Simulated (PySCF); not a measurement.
```xyz
8

O     -1.9319     0.1393    -0.8189
C     -1.4281    -0.1925     0.2215
N     -0.0679    -0.4150     0.4325
C      0.7383     0.3092    -0.2262
O      2.0455     0.1353    -0.1786
H     -2.0275    -0.3960     1.1243
H      0.4503     1.1418    -0.8688
H      2.2194    -0.6280     0.3928
```

Charge 0, multiplicity 1.

Task: Give the Mulliken and meta-Löwdin atomic charges from PBE0-D4/def2-TZVP in PySCF.

Result: 
```csv
atom,Mulliken (e),meta-Löwdin (e)
O1,-0.30,-0.42
C2,0.17,0.33
N3,-0.27,-0.36
C4,0.17,0.29
O5,-0.33,-0.42
H6,0.09,0.09
H7,0.14,0.13
H8,0.34,0.36
```
